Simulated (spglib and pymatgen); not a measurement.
**SiSnPt5 in P4/mmm**

Space group P4/mmm (No. 123); a = 3.983 Å, b = 3.983 Å, c = 7.043 Å, α = 90.00°, β = 90.00°, γ = 90.00°

```json
[
 {"atom": "Si", "site": "1b", "symmetry": "4/mmm", "x": "0.0000", "y": "0.0000", "z": "0.5000"},
 {"atom": "Sn", "site": "1c", "symmetry": "4/mmm", "x": "0.5000", "y": "0.5000", "z": "0.0000"},
 {"atom": "Pt", "site": "4i", "symmetry": "2mm.", "x": "0.0000", "y": "0.5000", "z": "0.2955"},
 {"atom": "Pt", "site": "1a", "symmetry": "4/mmm", "x": "0.0000", "y": "0.0000", "z": "0.0000"}
]
```

In a 2×2×2 supercell of the conventional cell, repeated periodically, the Si atom at (0.0000, 0.0000, 0.5000) of the first cell is removed; no atom relaxes.

Q: What space group results, and how do the sites split?

A: Tetragonal, point group 4/mmm (order 16, from 16), Pearson symbol tP55. Sites in one of the equivalent settings:

Space group P4/mmm (No. 123); a = 7.966 Å, b = 7.966 Å, c = 14.086 Å, α = 90.00°, β = 90.00°, γ = 90.00°

```
atom  site  symmetry       x       y       z
----  ----  --------  ------  ------  ------
Si      1b     4/mmm  0.0000  0.0000  0.5000
Si      2f      mmm.  0.0000  0.5000  0.0000
Si      2e      mmm.  0.0000  0.5000  0.5000
Si      1c     4/mmm  0.5000  0.5000  0.0000
Si      1d     4/mmm  0.5000  0.5000  0.5000
Sn      8r       ..m  0.2500  0.2500  0.2500
Pt      8s       .m.  0.0000  0.2500  0.1022
Pt      8s       .m.  0.0000  0.2500  0.3978
Pt      8t       .m.  0.2500  0.5000  0.1022
Pt      8t       .m.  0.2500  0.5000  0.3978
Pt      2g       4mm  0.0000  0.0000  0.2500
Pt      4i      2mm.  0.0000  0.5000  0.2500
Pt      2h       4mm  0.5000  0.5000  0.2500
```

The structure is the DFT-relaxed one (GGA, GGA+U or r2SCAN) of Materials Project entry mp-1025324. (spglib and pymatgen; tolerance 0.01 Å.)
